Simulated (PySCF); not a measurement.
Gas-phase reaction: 4 AlCl3.NH3 ⇌ 2 AlCl2NH2 + Al2H6 + 4 Cl2 + 2 NH

Computed with PySCF and rigid-rotor harmonic-oscillator thermochemistry at 1 bar. † marks an energy on the PBE0/def2-TZVP geometry and frequencies; other levels use their own. MP2 freezes the core. 6-31G* has spherical d functions here. Open shells (unrestricted): NH (multiplicity 3); the rest are closed-shell singlets. Adducts (AlCl3.NH3) have no counterpoise correction, and HF, PBE, BLYP, B3LYP and PBE0 lack dispersion. AlCl2NH2, Al2H6: computed as isolated molecules; such fragments, hydroxides, amides, oligomers or adducts are transient or little studied in the gas. MP2 isn't extrapolated to the basis-set limit.

```
level               ΔH°(298 K), kJ
------------------  --------------
BLYP/def2-TZVP†               2734
HF/6-31G*               (withheld)
MP2/def2-SVP†           (withheld)
PBE/def2-TZVP†                2863
PBE0/def2-QZVP†         (withheld)
PBE0/def2-TZVP                2937
LDA/def2-TZVP†          (withheld)
ωB97M-V/def2-TZVP†            2990
```

**Question.** Some entries are withheld; supply them.

**Answer.** 
- HF/6-31G*, ΔH°(298 K), kJ: 2797
- MP2/def2-SVP†, ΔH°(298 K), kJ: 3185
- PBE0/def2-QZVP†, ΔH°(298 K), kJ: 2933
- LDA/def2-TZVP†, ΔH°(298 K), kJ: 3141
